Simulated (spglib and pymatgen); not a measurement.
This cell was written in a non-standard basis with a shifted origin.

```cif
data_Ge6MgMn6
_chemical_formula_sum 'Ge6 Mg1 Mn6'
_space_group_name_H-M_alt 'P 1'
_space_group_IT_number 1
_cell_length_a 8.10447
_cell_length_b 9.60139
_cell_length_c 5.14823
_cell_angle_alpha 74.449
_cell_angle_beta 90.000
_cell_angle_gamma 147.575
loop_
_space_group_symop_operation_xyz
  'x, y, z'
loop_
_atom_site_label
_atom_site_type_symbol
_atom_site_fract_x
_atom_site_fract_y
_atom_site_fract_z
_atom_site_occupancy
Ge1 Ge 0.58077 0.09420 0.24563 1
Ge2 Ge 0.74966 0.42753 0.57896 1
Ge3 Ge 0.08077 0.09420 0.24563 1
Ge4 Ge 0.24744 0.76086 0.91229 1
Ge5 Ge 0.07856 0.42753 0.57896 1
Ge6 Ge 0.74744 0.76086 0.91229 1
Mg1 Mg 0.41411 0.42753 0.57896 1
Mn1 Mn 0.66364 0.92753 0.07896 1
Mn2 Mn 0.66364 0.92753 0.57896 1
Mn3 Mn 0.16364 0.42753 0.07896 1
Mn4 Mn 0.16458 0.92753 0.57896 1
Mn5 Mn 0.16458 0.92753 0.07896 1
Mn6 Mn 0.66458 0.42753 0.07896 1
```

Q: What is the symmetry of this crystal? Give space group, standard cell and sites.

A: Hexagonal, point group 6/mmm, Pearson symbol hP13; the primitive cell holds 13 atoms. Sites, in one of the equivalent choices of origin:

Space group P6/mmm (No. 191); a = b = 5.148 Å, c = 8.104 Å, α = β = 90.00°, γ = 120.00°

```tsv
atom	site	symmetry	x	y	z
Mg	1a	6/mmm	0.0000	0.0000	0.0000
Mn	6i	2mm	0.5000	0.5000	0.2505
Ge	2e	6mm	0.0000	0.0000	0.3356
Ge	2d	-6m2	0.3333	0.6667	0.5000
Ge	2c	-6m2	0.3333	0.6667	0.0000
```

The structure is the DFT-relaxed one (GGA, GGA+U or r2SCAN) of Materials Project entry mp-1211250. By spglib and pymatgen, symprec 0.01 Å.
